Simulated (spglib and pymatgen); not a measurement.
Simulated powder pattern, Cu Kα, λ = 1.54184 Å (kinematic, ideal powder, no thermal factors, no anomalous dispersion; the 14 strongest lines at most, above 1 %, up to 2θ = 90°):

```tsv
2θ (°)	I/Imax (%)
24.82	12
25.66	16
26.05	30
28.09	53
28.84	100
36.29	16
36.89	32
39.75	10
44.22	34
45.75	19
47.23	11
47.72	24
52.04	20
54.55	17
```

Task: To which candidate does the pattern belong?
A) Ce3S2O3, Pnma (No. 62), a = 6.8415 Å, b = 3.9662 Å, c = 21.5243 Å, α = β = γ = 90.00°
B) Sc2(SO4)3, R-3c, hexagonal axes (No. 167), a = b = 8.7784 Å, c = 22.6614 Å, α = β = 90.00°, γ = 120.00°
C) NaCeS2, I4₁/amd, origin choice 1 (No. 141), a = b = 5.7161 Å, c = 11.9356 Å, α = β = γ = 90.00°
D) HfSO6, Pnma (No. 62), a = 11.3207 Å, b = 5.6798 Å, c = 6.8302 Å, α = β = γ = 90.00°

Result: A, Ce3S2O3, Pnma (No. 62), a = 6.8415 Å, b = 3.9662 Å, c = 21.5243 Å, α = β = γ = 90.00°

Other candidates: Sc2(SO4)3, DFT-relaxed, Materials Project mp-16800; HfSO6, DFT-relaxed, Materials Project mp-725917; NaCeS2, DFT-relaxed, Materials Project mp-36536.

Structure: Materials Project mp-510277, relaxed with DFT. (spglib and pymatgen; tolerance 0.01 Å.)
